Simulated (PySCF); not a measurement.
Gas-phase reaction: SrCl2 + BrCl = SrBr + 3 Cl

Energies from PySCF, thermal terms from the rigid-rotor harmonic-oscillator model, ideal gas at 1 bar. † marks an energy on the PBE0/def2-TZVP geometry and frequencies; other levels use their own. Open shells (unrestricted): SrBr (multiplicity 2), Cl (multiplicity 2, electronic degeneracy 6); the rest are closed-shell singlets. Spin-orbit splitting is ignored; it lowers the true energy and changes the entropy of Cl. B3LYP is the form with VWN-RPA correlation. Sr: scalar-relativistic def2 core potential, no spin-orbit coupling. Br: all electrons, no relativistic terms. The harmonic model lacks anharmonicity and excited electronic states, which grow with temperature; levels with a mode under 35 cm⁻¹ are left out. Soft modes under 120 cm⁻¹ make the harmonic entropy rough for SrCl2.

ΔH° and ΔS° at 298 K: B3LYP/def2-TZVP† 709 kJ, 216 J/K; HF/def2-TZVP† 460 kJ, 216 J/K; PBE/def2-SVP 775 kJ, 216 J/K.

With the heat capacities included, give log10 K (1 bar) at 500, 1000, 1200, 1600, 2500 K from B3LYP/def2-TZVP†, HF/def2-TZVP†, PBE/def2-SVP.


```
T (K)  B3LYP/def2-TZVP†  HF/def2-TZVP†  PBE/def2-SVP
-----  ----------------  -------------  ------------
500               -62.7          -36.8         -69.6
1000              -25.6          -12.6         -29.0
1200              -19.4           -8.6         -22.2
1600              -11.6           -3.5         -13.7
2500               -3.2            2.0          -4.5
```
